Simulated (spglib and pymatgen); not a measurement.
**Er2Si4Mo3 in P2₁/c**

```cif
data_Er4Mo6Si8
_chemical_formula_sum 'Er4 Si8 Mo6'
_space_group_name_H-M_alt 'P21/c'
_space_group_IT_number 14
_space_group_name_Hall '-P 2ybc'
_cell_length_a 6.81174
_cell_length_b 6.87622
_cell_length_c 6.69227
_cell_angle_alpha 90.000
_cell_angle_beta 108.809
_cell_angle_gamma 90.000
loop_
_space_group_symop_operation_xyz
  'x, y, z'
  '-x, -y, -z'
  '-x, y+1/2, -z+1/2'
  'x, -y+1/2, z+1/2'
loop_
_atom_site_label
_atom_site_type_symbol
_atom_site_symmetry_multiplicity
_atom_site_Wyckoff_symbol
_atom_site_fract_x
_atom_site_fract_y
_atom_site_fract_z
_atom_site_occupancy
Er1 Er 4 e 0.19160 0.82960 0.06257 1
Si1 Si 4 e 0.08932 0.04412 0.36732 1
Si2 Si 4 e 0.49554 0.13105 0.12753 1
Mo1 Mo 2 d 0.50000 0.00000 0.50000 1
Mo2 Mo 4 e 0.24885 0.33734 0.24834 1
```

Task: How many optical modes are there at Γ, of which symmetry, and which show in IR and Raman spectra?

Result: Point group 2/m, 18 atoms in the primitive cell, 54 modes. Γ = 12Ag + 12Bg + 15Au + 15Bu. Acoustic: Au + 2Bu. IR active: 14Au + 13Bu. Raman active: 12Ag + 12Bg. Silent: none. (Labels as in phonopy's character tables, standard setting.)

Coordinates from mp-1106326 of the Materials Project (computed, not measured). Worked out with spglib and pymatgen to 0.01 Å.
